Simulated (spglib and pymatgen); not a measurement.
Space group P-1 (No. 2); a = 5.5941 Å, b = 6.9128 Å, c = 7.1227 Å, α = 64.27°, β = 71.19°, γ = 75.31°

| atom | site | symmetry | x | y | z |
|---|---|---|---|---|---|
| Ti | 2i | 1 | 0.3120 | 0.4030 | 0.7389 |
| Ti | 2i | 1 | 0.3182 | 0.4044 | 0.2363 |
| Ti | 2i | 1 | 0.7857 | 0.1296 | 0.5832 |
| Ti | 2i | 1 | 0.7841 | 0.1228 | 0.0903 |
| O | 2i | 1 | 0.1101 | 0.9676 | 0.1546 |
| O | 2i | 1 | 0.4122 | 0.1166 | 0.7355 |
| O | 2i | 1 | 0.1463 | 0.1660 | 0.4136 |
| O | 2i | 1 | 0.6721 | 0.2779 | 0.2989 |
| O | 2i | 1 | 0.5265 | 0.6721 | 0.0192 |
| O | 2i | 1 | 0.0359 | 0.6044 | 0.1288 |
| O | 2i | 1 | 0.2954 | 0.5536 | 0.4332 |

Problem. Expand the sites to the full conventional cell.

Solution. 22 atoms, in fractional coordinates:

| atom | x | y | z |
|---|---|---|---|
| Ti | 0.3120 | 0.4030 | 0.7389 |
| Ti | 0.6880 | 0.5970 | 0.2611 |
| Ti | 0.3182 | 0.4044 | 0.2363 |
| Ti | 0.6818 | 0.5956 | 0.7637 |
| Ti | 0.2143 | 0.8704 | 0.4167 |
| Ti | 0.7857 | 0.1296 | 0.5833 |
| Ti | 0.2159 | 0.8772 | 0.9097 |
| Ti | 0.7841 | 0.1228 | 0.0903 |
| O | 0.1101 | 0.9676 | 0.1546 |
| O | 0.8899 | 0.0324 | 0.8454 |
| O | 0.4122 | 0.1166 | 0.7355 |
| O | 0.5878 | 0.8834 | 0.2645 |
| O | 0.1463 | 0.1660 | 0.4136 |
| O | 0.8537 | 0.8340 | 0.5864 |
| O | 0.3279 | 0.7221 | 0.7011 |
| O | 0.6721 | 0.2779 | 0.2989 |
| O | 0.4735 | 0.3279 | 0.9808 |
| O | 0.5265 | 0.6721 | 0.0192 |
| O | 0.0359 | 0.6044 | 0.1288 |
| O | 0.9641 | 0.3956 | 0.8712 |
| O | 0.2954 | 0.5536 | 0.4332 |
| O | 0.7046 | 0.4464 | 0.5668 |

The structure is the DFT-relaxed one (GGA, GGA+U or r2SCAN) of Materials Project entry mp-12205. By spglib and pymatgen, symprec 0.01 Å.
